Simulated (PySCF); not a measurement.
Gas-phase reaction: SiHBr3 + 3 HBr ⇌ 3 Br2 + SiH4

Computed with PySCF and rigid-rotor harmonic-oscillator thermochemistry at 1 bar. 'Table' is the NASA 1993 thermochemical table (part measured, part estimated). † marks an energy on the PBE0/def2-TZVP geometry and frequencies; other levels use their own. MP2 freezes the core. 6-31G* has spherical d functions here. All species are closed-shell singlets. Br: all electrons, no relativistic terms. MP2 isn't extrapolated to the basis-set limit. The table's entry may be an old estimate for SiHBr3 (not checked at source).

```json
[
 {"level": "table", "ΔH°(298 K), kJ": "539.3"},
 {"level": "HF/6-31G*", "ΔH°(298 K), kJ": "531.7"},
 {"level": "MP2/def2-SVP†", "ΔH°(298 K), kJ": "599.9"},
 {"level": "PBE/def2-SVP", "ΔH°(298 K), kJ": "___"},
 {"level": "PBE0/def2-SVP†", "ΔH°(298 K), kJ": "___"},
 {"level": "PBE0/def2-TZVP", "ΔH°(298 K), kJ": "530.6"},
 {"level": "r2SCAN/def2-TZVP†", "ΔH°(298 K), kJ": "___"},
 {"level": "ωB97X-V/def2-TZVP†", "ΔH°(298 K), kJ": "___"}
]
```

Question: Some entries are withheld; supply them.

Answer: 
- PBE/def2-SVP, ΔH°(298 K), kJ: 507.3
- PBE0/def2-SVP†, ΔH°(298 K), kJ: 545.9
- r2SCAN/def2-TZVP†, ΔH°(298 K), kJ: 547.8
- ωB97X-V/def2-TZVP†, ΔH°(298 K), kJ: 536.6
